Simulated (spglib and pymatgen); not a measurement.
Data:

```
Ce(SiPd)2
1.0
   -2.11781     2.11781     4.95309
    2.11781    -2.11781     4.95309
    2.11781     2.11781    -4.95309
Ce Si Pd
1 2 2
Direct
  0.00000   0.00000   0.00000
  0.61910   0.61910   0.00000
  0.38090   0.38090   0.00000
  0.25000   0.75000   0.50000
  0.75000   0.25000   0.50000
```

Task: Find the space group, the conventional cell and the occupied Wyckoff positions.

Result: Tetragonal, point group 4/mmm, Pearson symbol tI10; the primitive cell holds 5 atoms. Sites, in one of the equivalent choices of origin:

Space group I4/mmm (No. 139); a = b = 4.2356 Å, c = 9.9062 Å, α = β = γ = 90.00°

| atom | site | symmetry | x | y | z |
|---|---|---|---|---|---|
| Ce | 2a | 4/mmm | 0.0000 | 0.0000 | 0.0000 |
| Si | 4e | 4mm | 0.0000 | 0.0000 | 0.3809 |
| Pd | 4d | -4m2 | 0.0000 | 0.5000 | 0.2500 |

The structure is the DFT-relaxed one (GGA, GGA+U or r2SCAN) of Materials Project entry mp-3826. (spglib and pymatgen; tolerance 0.01 Å.)
